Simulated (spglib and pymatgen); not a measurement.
Space group P6₃/mmc (No. 194); a = b = 3.3287 Å, c = 14.7282 Å, α = β = 90.00°, γ = 120.00°

```tsv
atom	site	symmetry	x	y	z
Hf	4f	3m.	0.3333	0.6667	0.0817
Tl	2d	-6m2	0.6667	0.3333	0.2500
C	2a	-3m.	0.0000	0.0000	0.0000
```

Do the factor-group analysis of the Γ-point phonons.

Point group 6/mmm, 8 atoms in the primitive cell, 24 modes. Γ = A1g + 2B1g + E1g + 2E2g + 3A2u + 2B2u + 3E1u + 2E2u. Acoustic: A2u + E1u. IR active: 2A2u + 2E1u. Raman active: A1g + E1g + 2E2g. Silent: 2B1g + 2B2u + 2E2u. (Labels as in phonopy's character tables, standard setting.)

Structure: Materials Project mp-1078712, relaxed with DFT. By spglib and pymatgen, symprec 0.01 Å.
